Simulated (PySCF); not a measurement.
Molecule: Cd(OMe)2, C₂H₆CdO₂, SMILES C[O][Cd][O]C, singlet. Atoms near the plane z = 1.5 Å, at the B3LYP/def2-SVP optimised geometry (x, y, z in Å): Cd1 (0.0, 0.8, 0.0), O2 (-1.9, 1.2, 0.0), C3 (-2.9, 0.3, 0.6), H4 (-2.7, 0.1, 1.7), H5 (-3.9, 0.7, 0.5), H6 (-2.9, -0.7, 0.1), O7 (2.0, 0.8, 0.0), H11 (2.7, -1.2, -0.1).

Level of theory: B3LYP/def2-TZVP, def2 effective core potentials past Kr (PySCF). The core electrons that the potentials of Cd replace are not part of the density. The values are rescaled to run from 0 to 1.

```
|333333333333333333333333333|
|333333333333333333333333333|
|333333223333333333333333333|
|333322222333333333322222333|
|333222222233333333222222233|
|333222222233333333222222223|
|333222222223344332222222223|
|333222221223444432222222223|
|333322211123555432111222223|
|333332221124677531001122223|
|333333333235898631001122223|
|333344686446999630001122223|
|333345999656999631001222233|
|333346999656887532112222333|
|333334798555666532222223333|
|333334444445555443333333333|
|333333333444554443333333333|
|333333333444444443333333333|
|333333333344444443333333333|
|333333333344444433333333333|
|333333333333333333333333333|
|333333333333333333333333333|
|333333333333333333333333333|
|333333333333333333333333333|
|333333333333333333333333333|
|333333333333333333333333333|
|333333333333333333333333333|
```
Scale: ten equal steps from 0.000 (start of '0') to 1.00 (end of '9'), in the order '0123456789'; x runs from -6.00 to 6.00, y from -6.00 (bottom) to 6.00 (top).

Question: Which quantity is mapped?
A. electrostatic potential
B. electron localisation function
C. log10 of the electron density
D. deformation density (molecule minus spherical neutral atoms)

Answer: A, electrostatic potential. In full: electrostatic potential (hartree/e), clipped to [-0.08, 0.12].
